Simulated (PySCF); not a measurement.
Gas-phase reaction: In(CH3)3 + InCH3 → 2 C2H3 (vinyl) + 2 InH3

Computed with PySCF and rigid-rotor harmonic-oscillator thermochemistry at 1 bar. † marks an energy on the PBE0/def2-TZVP geometry and frequencies; other levels use their own. Open shells (unrestricted): C2H3 (vinyl) (multiplicity 2); the rest are closed-shell singlets. In: scalar-relativistic def2 core potential, no spin-orbit coupling. InCH3, InH3: computed as isolated molecules; such fragments, hydroxides, amides, oligomers or adducts are transient or little studied in the gas.

| level | ΔH°(298 K), kJ |
|---|---|
| BLYP/def2-TZVP† | ? |
| M06-2X/def2-TZVP† | 776 |
| PBE0/def2-SVP† | 748 |
| PBE0/def2-TZVP | 748 |
| LDA/def2-TZVP† | ? |

Task: Fill in the missing entries.

Result: 
- BLYP/def2-TZVP†, ΔH°(298 K), kJ: 695
- LDA/def2-TZVP†, ΔH°(298 K), kJ: 822
